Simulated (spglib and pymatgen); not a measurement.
Simulated powder pattern, Cu Kα, λ = 1.54184 Å (kinematic, ideal powder, no thermal factors, no anomalous dispersion; the 14 strongest lines at most, above 1 %, up to 2θ = 90°):

```tsv
2θ (°)	I/Imax (%)
28.07	8.9
30.85	51
35.04	100
36.77	25
38.67	60
40.27	9.2
54.42	31
55.84	20
59.97	3.7
65.17	12
67.60	16
67.65	28
68.75	15
82.94	6.3
```

Task: To which candidate does the pattern belong?
(A) Ce2In8Co, P4/mmm (No. 123), a = b = 4.6565 Å, c = 12.2214 Å, α = β = γ = 90.00°
(B) Ce3InC, Pm-3m (No. 221), a = b = c = 5.0459 Å, α = β = γ = 90.00°
(C) InCo3N, Pm-3m (No. 221), a = b = c = 3.8271 Å, α = β = γ = 90.00°
(D) LaIn5Co, P4/mmm (No. 123), a = b = 4.6372 Å, c = 7.6402 Å, α = β = γ = 90.00°

Result: A, Ce2In8Co, P4/mmm (No. 123), a = b = 4.6565 Å, c = 12.2214 Å, α = β = γ = 90.00°

Other candidates: LaIn5Co, DFT-relaxed, Materials Project mp-21414; InCo3N, DFT-relaxed, Materials Project mp-1068786; Ce3InC, DFT-relaxed, Materials Project mp-20992.

The structure is the DFT-relaxed one (GGA, GGA+U or r2SCAN) of Materials Project entry mp-19989. By spglib and pymatgen, symprec 0.01 Å.
